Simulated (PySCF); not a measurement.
Job for PySCF: R-MP2/6-31G* on CH6BFSi (SMILES CB(F)[SiH3]), a point of a torsion scan.

```python
from pyscf import gto, scf, dft, mp
from pyscf.data.elements import chemcore

mol = gto.M(
    atom='''
    C     1.57207410    0.20148415   -0.15632942
    B     0.24372991   -0.30953610    0.53073129
    F     0.41750645   -1.02951440    1.63375327
    Si   -1.60338720   -0.00952557   -0.12216998
    H     2.12977061   -0.64902776   -0.55211032
    H     2.23506600    0.67306347    0.56922994
    H     1.41199348    0.89779606   -0.97464309
    H    -2.57333827    0.24764600    0.94986630
    H    -2.12131810   -1.16881150   -0.86406321
    H    -1.70417373    1.13046636   -1.04386638
    ''',
    basis='6-31g*',
    cart=True,
    charge=0, spin=0, verbose=3, max_memory=1800)
mf = scf.RHF(mol)
mf.conv_tol = 1e-8
mf.max_cycle = 100
mf.kernel()
if not mf.converged:
    mf = mf.newton().run(mf.mo_coeff, mf.mo_occ)
pt = mp.MP2(mf, frozen=chemcore(mol)).run()
```

Program output:

```
converged SCF energy = -454.441992596052
E(RMP2) = -454.895698094165  E_corr = -0.453705498113447
E(SCS-RMP2) = -454.894136073766  E_corr = -0.452143477713941
```

Self-consistency was reached.

Cost: around 2.7 core-seconds (rough).
